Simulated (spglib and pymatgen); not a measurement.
**SrLaNiRuO6 in Pc**

```cif
data_La2Ni2O12Ru2Sr2
_chemical_formula_sum 'Sr2 La2 Ni2 Ru2 O12'
_space_group_name_H-M_alt 'Pc'
_space_group_IT_number 7
_space_group_name_Hall 'P -2yc'
_cell_length_a 5.58916
_cell_length_b 5.67450
_cell_length_c 9.68074
_cell_angle_alpha 90.000
_cell_angle_beta 125.242
_cell_angle_gamma 90.000
loop_
_space_group_symop_operation_xyz
  'x, y, z'
  'x, -y, z+1/2'
loop_
_atom_site_label
_atom_site_type_symbol
_atom_site_symmetry_multiplicity
_atom_site_Wyckoff_symbol
_atom_site_fract_x
_atom_site_fract_y
_atom_site_fract_z
_atom_site_occupancy
Sr1 Sr 2 a 0.75730 0.21070 0.75000 1
La1 La 2 a 0.23760 0.29730 0.24810 1
Ni1 Ni 2 a 0.99930 0.24790 0.49970 1
Ru1 Ru 2 a 0.49980 0.24760 0.99990 1
O1 O 2 a 0.65930 0.23400 0.24420 1
O2 O 2 a 0.82750 0.04770 0.04210 1
O3 O 2 a 0.25780 0.03640 0.45650 1
O4 O 2 a 0.32370 0.72940 0.25570 1
O5 O 2 a 0.18690 0.53940 0.46370 1
O6 O 2 a 0.75080 0.52340 0.03990 1
```

Task: What layers does a cut along (001) meet, and what is the surface unit cell?

Result: Surface mesh 5.589 Å × 5.674 Å, angle 90.0°, area 31.72 Å². The stacking repeats (up to a lateral shift) every 7.906 Å. Layers (atoms within 0.1 Å grouped), per mesh:

```
layer  height (Å)     atoms  gap to next (Å)
-----  ----------  --------  ---------------
1            0.04  O2 La Sr             1.67
2            1.71        O2             0.31
3            2.02     Ni Ru             0.33
4            2.35        O2             1.65
5            4.00  O2 La Sr             1.67
6            5.66        O2             0.31
7            5.97     Ni Ru             0.33
8            6.30        O2             1.65
```

Structure: Materials Project mp-694873, relaxed with DFT. (spglib and pymatgen; tolerance 0.01 Å.)
